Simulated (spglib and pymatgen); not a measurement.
Space group C2 (No. 5); a = 6.886 Å, b = 8.274 Å, c = 4.615 Å, α = γ = 90.00°, β = 108.43°

```json
[
 {"atom": "Zn", "site": "2b", "symmetry": "2", "x": "0.5000", "y": "0.8094", "z": "0.5000"},
 {"atom": "Cu", "site": "2b", "symmetry": "2", "x": "0.5000", "y": "0.1896", "z": "0.5000"},
 {"atom": "P", "site": "4c", "symmetry": "1", "x": "0.2967", "y": "0.5071", "z": "0.0915"},
 {"atom": "O", "site": "4c", "symmetry": "1", "x": "0.3016", "y": "0.3491", "z": "0.2644"},
 {"atom": "O", "site": "4c", "symmetry": "1", "x": "0.2191", "y": "0.1549", "z": "0.7199"},
 {"atom": "O", "site": "4c", "symmetry": "1", "x": "0.3782", "y": "0.0019", "z": "0.2187"},
 {"atom": "O", "site": "2a", "symmetry": "2", "x": "0.0000", "y": "0.0316", "z": "0.0000"}
]
```

**Question.** Generate every atomic position in the conventional cell.

**Answer.** 22 atoms, in fractional coordinates:

| atom | x | y | z |
|---|---|---|---|
| Zn | 0.0000 | 0.3094 | 0.5000 |
| Zn | 0.5000 | 0.8094 | 0.5000 |
| Cu | 0.0000 | 0.6896 | 0.5000 |
| Cu | 0.5000 | 0.1896 | 0.5000 |
| P | 0.2033 | 0.0071 | 0.9085 |
| P | 0.2967 | 0.5071 | 0.0915 |
| P | 0.7033 | 0.5071 | 0.9085 |
| P | 0.7967 | 0.0071 | 0.0915 |
| O | 0.1984 | 0.8491 | 0.7356 |
| O | 0.3016 | 0.3491 | 0.2644 |
| O | 0.6984 | 0.3491 | 0.7356 |
| O | 0.8016 | 0.8491 | 0.2644 |
| O | 0.2191 | 0.1549 | 0.7199 |
| O | 0.2809 | 0.6549 | 0.2801 |
| O | 0.7191 | 0.6549 | 0.7199 |
| O | 0.7809 | 0.1549 | 0.2801 |
| O | 0.1218 | 0.5019 | 0.7813 |
| O | 0.3782 | 0.0019 | 0.2187 |
| O | 0.6218 | 0.0019 | 0.7813 |
| O | 0.8782 | 0.5019 | 0.2187 |
| O | 0.0000 | 0.0316 | 0.0000 |
| O | 0.5000 | 0.5316 | 0.0000 |

The structure is the DFT-relaxed one (GGA, GGA+U or r2SCAN) of Materials Project entry mp-1215559. Worked out with spglib and pymatgen to 0.01 Å.
